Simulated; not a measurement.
# H-SiSi-F chair monolayer in a perpendicular field, part 2 of 2

Aim: how the H-SiSi-F chair monolayer screens a field along its normal, and what the field does to its bands. A positive field points along +c.

Plane-wave DFT, PBE-D3(BJ), built-in PAW.

So far. Step 2 (Relaxation): The lattice constant a goes from 3.663 to 3.897 Å.

**3. Single point, field 0**

A sawtooth potential applies the field, turning back in the middle of the vacuum. With the dipole correction the typed value is the field outside the slab. The induced dipole is small, so the SCF threshold is tight.

The cell differs from the one that the last finished run ended in (c 38.640 → 21.837 Å).

The input, input.yaml:

```yaml
crystal:
  lattice:
    - [3.8971820422, 0.0, 0.0]
    - [-1.9485910211, 3.3750586517, 0.0]
    - [0.0, 0.0, 21.8369478368]
  atoms:
    - { symbol: F, position: [0.6666666667, 0.3333333333, 0.4121455099] }
    - { symbol: Si, position: [0.6666666667, 0.3333333333, 0.4863854652] }
    - { symbol: Si, position: [0.3333333333, 0.6666666667, 0.5190161021] }
    - { symbol: H, position: [0.3333333333, 0.6666666667, 0.5878544901] }
kpoints:
  mp_grid: { grid: [18, 18, 1] }
  band_path:
    path: [[0, 0, 0], [0.5, 0, 0], [0.33333333, 0.33333333, 0], [0, 0, 0]]
    npoints: 16
hamiltonian:
  xc: pbe
  dispersion: d3bj
scf:
  occupations: { method: fermi_dirac, width: 0.02585 }
  convergence: { dr2_threshold: 1.0e-10 }
efield:
  axis: 3
  dipole_correction: true
  ramp_position: 0.97
  ramp_width: 0.06
  amplitude: 0
output:
  dos: { projected: true, e_range: [-6, 5] }
  write_potential: true
  write_density: true
  volumetric_format: npy
  elf: true
```

Command:

```console
> dft run input.yaml --threads 2 --pin off --max-ram 3072MiB --backend cpu --events-out ev --progress --plain --runs-dir out
```

Numbers of over 12 decimals in the logs are rounded to 6 here.

What it wrote:

```text
[...]
Crystal: 4 atoms, lattice volume = 287.226 Å³
Basis set: ecut = 420 eV, 5689 PW (Γ)
Bands: 12, of which v1, the nominal top of the filled ones, is band 8 counted from 1 (7 counted from 0)
Symmetry: 6 space group operations
[...]
k-points: 37 of 324 (time reversal used)
[...]
SCF iter   1: F=—  HF=-2096.826402 eV  |F-HF|=—  |Δ(HF+E_count)|=         —  Δρ=1.54e-3  dr2=1.41e-2  ethr=1.77e-3  p=0.130 e·Å  D=8.19e-2 V/Å  ΔV_dip=-1.79 eV  dr2_dipole=9.61e-5  V_vac-E_F(+/−)=3.83/5.62 eV  ⟨swp⟩=8.9  Hψ=4048  notcnv=0
efield: sawtooth ramp at fractional position 0.9700 (set: `efield.ramp_position`, or a place that a band, a saddle search or an elastic batch's reference lends), width 0.0600; the density the first Hamiltonian is built on has a dipole p = 0.130 e·Å; the dipole correction subtracts the counter field D = 8.19e-2 V/Å, which shifts the + side's vacuum level by -1.79 eV against the − side's; the planar-averaged density in the ramp window peaks in size at 3.4e-6 e/Å³
[...]
SCF iter   2: F=—  HF=-2096.826102 eV  |F-HF|=—  |Δ(HF+E_count)|=   3.00e-4  Δρ=7.95e-4  dr2=5.89e-3  ethr=8.81e-5  p=0.121 e·Å  D=7.64e-2 V/Å  ΔV_dip=-1.67 eV  dr2_dipole=1.12e-3  V_vac-E_F(+/−)=4.07/5.73 eV  ⟨swp⟩=4.0  Hψ=1310  notcnv=0
[...]
SCF iter   9: F=-2096.825612 eV  HF=-2096.825612 eV  |F-HF|=3.00e-11  |Δ(HF+E_count)|=   3.22e-9  Δρ=6.38e-8  dr2=1.34e-11  ethr=1.00e-12  p=0.140 e·Å  D=8.84e-2 V/Å  ΔV_dip=-1.93 eV  dr2_dipole=7.27e-13  V_vac-E_F(+/−)=4.01/5.94 eV  ⟨swp⟩=5.7  Hψ=1824  notcnv=0
SCF 1 converged in 9 iterations: F = -2096.825612 eV  dr2 = 1.34e-11
[...]
NSCF: frozen V_eff on 49 k-points
efield: sawtooth ramp at fractional position 0.9700 (kept from the solve that this one continues, or follows in the run), width 0.0600; the density the first Hamiltonian is built on has a dipole p = 0.140 e·Å; the dipole correction subtracts the counter field D = 8.84e-2 V/Å, which shifts the + side's vacuum level by -1.93 eV against the − side's; the planar-averaged density in the ramp window peaks in size at 2.4e-6 e/Å³
[...]
SCF converged after 9 iterations
Free energy (F): -2096.825612 eV
[...]
Internal energy: -2096.825612 eV  (E = F + TS)
E sigma→0 (E₀):  -2096.825612 eV
Fermi energy:    -2.952599 eV
Dipole field:    D = 0.088390 V/Å  (p = 0.140302 e·Å, saw-weighted, corrected)
Work function:   Φ+ = 4.0142 eV   Φ− = 5.9443 eV
Levels:          The Fermi level and band energies are counted from a zero that moves with the ramp; work functions are not
[...]
--- Band table (eV; the first three rows and the last of 37) ---
  k-point 0: bands = [... 4 lower, -8.6041, -7.8238, -3.7910, -3.7910, -2.1378, -0.0064, 0.0686, 0.0686]
  k-point 1: bands = [... 4 lower, -8.6084, -7.8110, -4.0951, -3.8553, -1.9421, -0.0252, 0.1523, 0.2003]
  k-point 2: bands = [... 4 lower, -8.6208, -7.7816, -4.7194, -4.0228, -1.6407, -0.1504, 0.4744, 0.5677]
  k-point 36: bands = [... 4 lower, -8.8407, -8.7772, -6.6756, -6.4965, -0.0967, 1.0185, 1.6413, 2.7969]
```

The job ended after 7.8 s (2 threads of Intel Xeon Platinum 8375C at 2.90GHz (Ice Lake), shared host; peak memory 0.57 GiB).

In the SCF lines HF is the Harris–Foulkes energy and dr2 the Hartree energy of the density residual, in eV; the loop may stop once dr2 is under the threshold and the program's other checks hold. Hψ counts applications of the Hamiltonian.

This step gave:

| Quantity | Value |
| --- | --- |
| gap on the k-mesh | 1.653 eV |
| dipole along the normal | 0.1403 e·Å |
| gap along the path | 1.653 eV |
| smallest direct gap along the path | 1.653 eV |
| step between the vacuum levels | -1.930 eV |
| ionisation energy, upper face | 4.853 eV |
| electron affinity, upper face | 3.199 eV |
| ionisation energy, lower face | 6.783 eV |
| gap, the smaller of path and mesh | 1.653 eV |

Running mean over a fixed 2.8 Å (it still follows the layers) of the planar mean; the ramp of the sawtooth is left out. The electron's electrostatic potential energy less the Fermi level by z:

z (Å), electron's electrostatic potential energy less the Fermi level (eV) and a bar from the least value:
```
     2.91       5.94 ##############################
     3.35       5.94 ##############################
     3.79       5.94 ##############################
     4.22       5.94 ##############################
     4.66       5.94 ##############################
     5.10       5.94 ##############################
     5.53       5.94 ##############################
     5.97       5.94 ##############################
     6.41       5.94 ##############################
     6.84       5.90 ##############################
     7.28       5.60 #############################
     7.72       4.76 ###########################
     8.15       3.86 #########################
     8.59       2.96 #######################
     9.03       1.19 ##################
     9.46      -1.37 ############
     9.90      -4.04 #####
    10.34      -5.63 #
    10.77      -6.04 
    11.06      -6.00 
    11.50      -5.55 #
    11.94      -4.00 #####
    12.37      -1.62 ###########
    12.81       0.77 #################
    13.25       2.46 #####################
    13.68       3.21 #######################
    14.12       3.57 ########################
    14.56       3.90 #########################
    14.99       3.98 #########################
    15.43       4.01 #########################
    15.87       4.01 #########################
    16.30       4.01 #########################
    16.74       4.01 #########################
    17.18       4.01 #########################
    17.62       4.01 #########################
    18.05       4.01 #########################
    18.49       4.01 #########################
    18.93       4.01 #########################
```

The density of states has structure finer than the step of the table below, so its rows give means over 0.2 eV, whole bins alone (the curve runs from -6 to 2.71 eV). Peaks (eV: height): -5.92: 9.65, -5.81: 10.3, -5.67: 10.0, -4.81: 13.8, -3.68: 13.6.

The density of states by energy, zero at the Fermi level of the run, which the smearing sets inside the gap; means over each step:

| energy (eV) | density of states (states/eV a cell) |
| --- | --- |
| -5.8 | 8.61 |
| -5.6 | 4.72 |
| -5.4 | 1.53 |
| -5.2 | 1.18 |
| -5.0 | 1.25 |
| -4.8 | 2.94 |
| -4.6 | 0 |
| -4.4 | 0 |
| -4.2 | 0 |
| -4.0 | 0 |
| -3.8 | 1.45 |
| -3.6 | 5.45 |
| -3.4 | 1.60 |
| -3.2 | 1.17 |
| -3.0 | 1.06 |
| -2.8 | 1.04 |
| -2.6 | 1.06 |
| -2.4 | 1.15 |
| -2.2 | 1.59 |
| -2.0 | 1.21 |
| -1.8 | 0.900 |
| -1.6 | 0.721 |
| -1.4 | 0.609 |
| -1.2 | 0.533 |
| -1.0 | 0.446 |
| -0.8 | 0.0848 |
| -0.6 | 0 |
| -0.4 | 0 |
| -0.2 | 0 |
| 0.0 | 0 |
| 0.2 | 0 |
| 0.4 | 0 |
| 0.6 | 0 |
| 0.8 | 0.0183 |
| 1.0 | 0.151 |
| 1.2 | 0.835 |
| 1.4 | 1.61 |
| 1.6 | 1.68 |
| 1.8 | 1.09 |
| 2.0 | 0.994 |
| 2.2 | 0.845 |
| 2.4 | 1.64 |
| 2.6 | 2.58 |

Projected DOS per atom over height of the atomic layer and energy from the Fermi level. Layers: F Si Si H from below.

Ten even steps from '0' (0.00 states/eV) to '9' (6.02 states/eV), each cell a mean:
```
0100
0000
0100
0100
0000
0000
0000
0000
0000
0000
0000
0000
0010
0000
0000
0010
0010
0000
0000
0000
1000
9100
```
Columns: height of the atomic layer (Å) from 9 to 12.8 (not evenly spaced); rows upwards: energy from the Fermi level (eV) from -5.96 to 2.68.

Electronic bands along the path, in eV, zero at the Fermi level of the run, which the smearing sets inside the gap:

| point | band 5 | band 6 | band 7 | band 8 | band 9 | band 10 | band 11 | band 12 |
| --- | --- | --- | --- | --- | --- | --- | --- | --- |
| Γ | -5.65 | -4.87 | -0.84 | -0.84 | 0.81 | 2.95 | 3.02 | 3.02 |
| halfway | -5.72 | -4.88 | -3.27 | -1.62 | 1.45 | 2.73 | 4.00 | 5.06 |
| M | -5.80 | -5.65 | -3.72 | -2.12 | 1.13 | 2.39 | 4.34 | 6.28 |
| halfway | -5.88 | -5.68 | -3.69 | -3.04 | 2.51 | 2.87 | 4.43 | 5.03 |
| K | -5.89 | -5.82 | -3.72 | -3.54 | 2.86 | 3.97 | 4.59 | 5.75 |
| halfway | -5.80 | -4.97 | -3.38 | -2.29 | 2.19 | 3.27 | 3.95 | 4.21 |
| Γ | -5.65 | -4.87 | -0.84 | -0.84 | 0.81 | 2.95 | 3.02 | 3.02 |

The electronic bands as a text plot (rows in eV, shown from -8.6 to 3.0 only):

```
    2.8 |+++++++++++++++++        ++++++++++++++       ++++++++++
    2.3 |                 ++++++++++            ++++++
    1.8 |                       ++                    ++++
    1.3 |   ++++++++++++++++++++                          +++++
    0.8 |+++                                                   ++
    0.4 |
   -0.1 |
   -0.6 |*                                                      *
   -1.1 | ******                                          ******
   -1.6 |   *   *****                                  ***  *
   -2.1 |    **      **********                     ***   **
   -2.5 |      **              ***                 *     *
   -3.0 |        ***              ***          ****   ***
   -3.5 |           **********************************
   -4.0 |
   -4.5 |
   -5.0 |*************                             **************
   -5.4 |*******      **************         ******       *******
   -5.9 |   *************************************************
   -6.4 |                *****************
   -6.9 |
   -7.4 |**********                                    **********
   -7.9 |          *******                     ********
   -8.4 |                 *********************
         Γ                   M           K                      Γ
```

Valence density in the ca plane at fractional y = 0.333, with atoms of F and Si within 0.2 Å of it. It is the smooth field of the valence electrons, not physical close to the nuclei.

Ten steps, logarithmic in the rise over the least value, from '0' (0 e/Å³) to '9' (10 e/Å³), each cell a mean:
```
00000000000000000012222233321000000000000000
00000000000000000135653333321000000000000000
00000000000000000259975312221000000000000000
00000000000000000269985312221000000000000000
00000000000000000146753323321000000000000000
00000000000000000012322233321000000000000000
00000000000000000000001122221100000000000000
00000000000000000000000122221100000000000000
00000000000000000000000122221110000000000000
00000000000000000000001122221100000000000000
```
Columns run along c (16.0 Å, from fractional 0.08 to 0.82 of the cell), rows up along a (3.9 Å). Atoms in or near the plane, at fractional coordinates: F at (0.41, 0.67), Si at (0.49, 0.67).

Electrostatic potential energy in the ca plane at fractional y = 0.333, with atoms of F and Si within 0.2 Å of it. With pseudopotentials it is smooth inside the atoms' cores, unlike the true potential.

Ten even steps from '0' (-39 eV) to '9' (3 eV), each cell a mean:
```
99999999999999988767889999999999999999999999
99999999999985475202689999999999999999999999
99999999999940022000378999999999999999999999
99999999999930012000378999999999999999999999
99999999999983365101589999999999999999999999
99999999999999987666789999999999999999999999
99999999999999998888888999999999999999999999
99999999999999999888788999999999999999999999
99999999999999999988788999999999999999999999
99999999999999999888888999999999999999999999
```
Columns run along c (16.0 Å, from fractional 0.19 to 0.92 of the cell; values clipped at the 3rd and 97th percentile), rows up along a (3.9 Å). Atoms in or near the plane, at fractional coordinates: F at (0.41, 0.67), Si at (0.49, 0.67).

ELF in the ca plane at fractional y = 0.333, with atoms of F and Si within 0.2 Å of it. It is the smooth field of the valence electrons, not physical close to the nuclei.

Values, 6 rows by 16 columns, each cell a mean:
```
0.00 0.00 0.00 0.00 0.00 0.02 0.35 0.56 0.41 0.82 0.29 0.06 0.02 0.00 0.00 0.00
0.00 0.00 0.00 0.00 0.00 0.04 0.58 0.71 0.40 0.42 0.19 0.01 0.00 0.00 0.00 0.00
0.00 0.00 0.00 0.00 0.00 0.03 0.55 0.75 0.39 0.55 0.22 0.01 0.00 0.00 0.00 0.00
0.00 0.00 0.00 0.00 0.00 0.01 0.24 0.37 0.42 0.84 0.31 0.17 0.06 0.00 0.00 0.00
0.00 0.00 0.00 0.00 0.00 0.00 0.01 0.02 0.32 0.64 0.36 0.59 0.29 0.01 0.00 0.00
0.00 0.00 0.00 0.00 0.00 0.00 0.04 0.06 0.35 0.71 0.34 0.48 0.22 0.01 0.00 0.00
```
Columns run along c (16.0 Å, from fractional 0.08 to 0.82 of the cell), rows up along a (3.9 Å). Atoms in or near the plane, at fractional coordinates: F at (0.41, 0.67), Si at (0.49, 0.67).

The gap is 1.65 eV, with the valence edge 4.85 eV and the conduction edge 3.20 eV under the upper vacuum level.

**4. Atoms held, field 0.1 V/Å**

input.yaml, as its differences from that of step 3:

```diff
@@ -26,5 +26,4 @@
   ramp_width: 0.06
-  amplitude: 0
+  amplitude: 0.1
 output:
-  dos: { projected: true, e_range: [-6, 5] }
   write_potential: true
@@ -32,2 +31 @@
   volumetric_format: npy
-  elf: true
```

What it wrote:

```text
[...]
Crystal: 4 atoms, lattice volume = 287.226 Å³
Basis set: ecut = 420 eV, 5689 PW (Γ)
Bands: 12, of which v1, the nominal top of the filled ones, is band 8 counted from 1 (7 counted from 0)
Symmetry: 6 space group operations
[...]
k-points: 37 of 324 (time reversal used)
[...]
--- Band table (eV; the first three rows and the last of 37) ---
  k-point 0: bands = [... 4 lower, -8.6427, -7.8022, -3.7817, -3.7817, -2.1306, 0.0784, 0.0784, 0.1011]
  k-point 1: bands = [... 4 lower, -8.6470, -7.7898, -4.0858, -3.8461, -1.9349, 0.0121, 0.2102, 0.2381]
  k-point 2: bands = [... 4 lower, -8.6592, -7.7613, -4.7104, -4.0137, -1.6333, -0.1212, 0.5778, 0.5918]
  k-point 36: bands = [... 4 lower, -8.8671, -8.7885, -6.6741, -6.4788, -0.0782, 1.0479, 1.6678, 2.8034]
[key lines of the parts left out:]
SCF converged after 11 iterations
Free energy (F): -2096.840913 eV
Fermi energy:    -2.944355 eV
Dipole field:    D = 0.104392 V/Å  (p = 0.165703 e·Å, saw-weighted, corrected)
```

Elapsed: 8.2 s, on 2 threads; peak memory 0.55 GiB.

The dipole is 0.166 e·Å, 0.0254 e·Å from its value without field, and the gap 1.651 eV.

**5. Single point, field -0.1 V/Å**

input.yaml, as its differences from that of step 4:

```diff
@@ -26,3 +26,3 @@
   ramp_width: 0.06
-  amplitude: 0.1
+  amplitude: -0.1
 output:
```

What it wrote:

```text
[...]
Crystal: 4 atoms, lattice volume = 287.226 Å³
Basis set: ecut = 420 eV, 5689 PW (Γ)
Bands: 12, of which v1, the nominal top of the filled ones, is band 8 counted from 1 (7 counted from 0)
Symmetry: 6 space group operations
[...]
k-points: 37 of 324 (time reversal used)
[...]
--- Band table (eV; the first three rows and the last of 37) ---
  k-point 0: bands = [... 4 lower, -8.5663, -7.8456, -3.8009, -3.8009, -2.1458, -0.1409, 0.0581, 0.0581]
  k-point 1: bands = [... 4 lower, -8.5706, -7.8323, -4.1049, -3.8652, -1.9502, -0.1076, 0.0823, 0.1898]
  k-point 2: bands = [... 4 lower, -8.5831, -7.8018, -4.7290, -4.0324, -1.6492, -0.1927, 0.3337, 0.5572]
  k-point 36: bands = [... 4 lower, -8.8154, -8.7661, -6.6774, -6.5143, -0.1163, 0.9876, 1.6125, 2.7896]
[key lines of the parts left out:]
SCF converged after 11 iterations
Free energy (F): -2096.812854 eV
Fermi energy:    -2.961537 eV
Dipole field:    D = 0.072347 V/Å  (p = 0.114838 e·Å, saw-weighted, corrected)
```

Wall time 8.4 s (2 threads); peak memory 0.55 GiB.

The dipole is 0.115 e·Å, -0.0255 e·Å from its value without field, and the gap 1.655 eV.

**6. Response, atoms held**

This step: plane-wave DFT, PBE-D3(BJ), built-in PAW; response to a field along the normal, atoms held.

The dipoles give the slope, and the difference of two potentials shows where the field is screened.

Numbers from this step:

| Quantity | Value |
| --- | --- |
| equivalent conductor thickness p/(ε₀AE) | 3.499 Å |
| distance between the outer atoms | 3.837 Å |

The dipole of the cell by applied field:

| applied field (V/Å) | dipole of the cell (e·Å) |
| --- | --- |
| -0.1000 | 0.115 |
| 0.0000 | 0.140 |
| 0.1000 | 0.166 |

Local field over the applied field, running mean. From the potentials at -0.1 and 0.1 V/Å; running mean over 2.5 Å. The local field over applied field by z:

| z (Å) | local field over applied field |
| --- | --- |
| 4.5 | 1.000 |
| 5.0 | 1.000 |
| 5.5 | 1.000 |
| 6.0 | 0.998 |
| 6.5 | 0.993 |
| 7.0 | 0.972 |
| 7.5 | 0.913 |
| 8.0 | 0.820 |
| 8.5 | 0.710 |
| 9.0 | 0.596 |
| 9.5 | 0.450 |
| 10.0 | 0.305 |
| 10.5 | 0.224 |
| 11.0 | 0.189 |
| 11.5 | 0.175 |
| 12.0 | 0.249 |
| 12.5 | 0.408 |
| 13.0 | 0.565 |
| 13.5 | 0.705 |
| 14.0 | 0.837 |
| 14.5 | 0.930 |
| 15.0 | 0.975 |
| 15.5 | 0.992 |
| 16.0 | 0.998 |
| 16.5 | 0.999 |
| 17.0 | 1.000 |
| 17.5 | 1.000 |

Electrons, planar mean, per unit field. Induced electron density against z:

z (Å), induced electron density (e/Å³ per V/Å) and a bar from the least value:
```
     4.08    0.00000 ##############
     4.51    0.00000 ##############
     4.80    0.00000 ##############
     5.24    0.00000 ##############
     5.53    0.00000 ##############
     5.97    0.00000 ##############
     6.26    0.00001 ##############
     6.70    0.00004 ##############
     6.99    0.00009 ###############
     7.42    0.00032 ################
     7.72    0.00070 #################
     8.15    0.00190 #######################
     8.44    0.00273 ##########################
     8.88    0.00122 ####################
     9.32    0.00111 ###################
     9.61   -0.00021 #############
    10.04    0.00159 #####################
    10.34    0.00355 ##############################
    10.77    0.00225 ########################
    11.06   -0.00075 ###########
    11.50   -0.00277 ##
    11.79   -0.00150 #######
    12.23   -0.00018 #############
    12.52   -0.00109 #########
    12.96   -0.00315 
    13.39   -0.00253 ###
    13.68   -0.00166 #######
    14.12   -0.00074 ###########
    14.41   -0.00040 ############
    14.85   -0.00015 #############
    15.14   -0.00008 ##############
    15.58   -0.00003 ##############
    15.87   -0.00001 ##############
    16.30    0.00000 ##############
    16.60    0.00000 ##############
    17.03    0.00000 ##############
    17.32    0.00000 ##############
    17.76    0.00000 ##############
```

The smaller of the gaps on the path and on the k-mesh, counted as 0 under 0.03 eV. Gap against applied field:

| applied field (V/Å) | gap (eV) |
| --- | --- |
| -0.1000 | 1.66 |
| 0.0000 | 1.65 |
| 0.1000 | 1.65 |

By hand: between -0.1 and 0.1 V/Å the dipole changes by 0.05086 e·Å, a slope of 0.2543 e·Å²/V. A perfect conductor of thickness t has p = ε₀AEt, so t = 180.95 × 0.2543 / 13.153 = 3.50 Å (e/ε₀ = 180.95 V·Å, A in Å²).

The induced dipole is that of a conductor 3.50 Å thick.

**7. Results**

- gap without field: 1.65 eV
- ionisation energy, upper face: 4.85 eV
- electron affinity, upper face: 3.20 eV
- step between the vacuum levels: -1.93 eV
- equivalent conductor thickness, atoms held: 3.50 Å

**Reading.** The induced dipole equals that of a perfect conductor 3.50 Å thick, while the outer atoms lie 3.84 Å apart; an out-of-plane ε follows only once a thickness t is chosen, by 1 − 1/ε = 3.50 Å / t. The two faces differ: the vacuum level above lies 1.93 eV lower than the one below. The gap stays within 0.01 eV of 1.65 eV over the fields run, up to 0.1 V/Å in size. Semilocal functionals give gaps that are too small, and excitons are not included.

[Logs are printed without paths, hosts, clocks, repeated set-up lines and the standing remarks that a program may print on its own settings, such as how far it seeks lower states.]

[Hosts, paths, dates, database ids (printed as entryN), source tags and the programs' standing remarks are cut or masked in the printed files.]

[Maps of the electrostatic potential energy from the program leave out the sawtooth potential of an applied field or a dipole correction, so their vacuum need not be flat; planar profiles and work functions include it.]

[The density of states shown here was stored with 400 of the rows of the run's finer table, so its peaks can read low, often by over a quarter, or be missed, and its means over a window can be off by a tenth or more.]
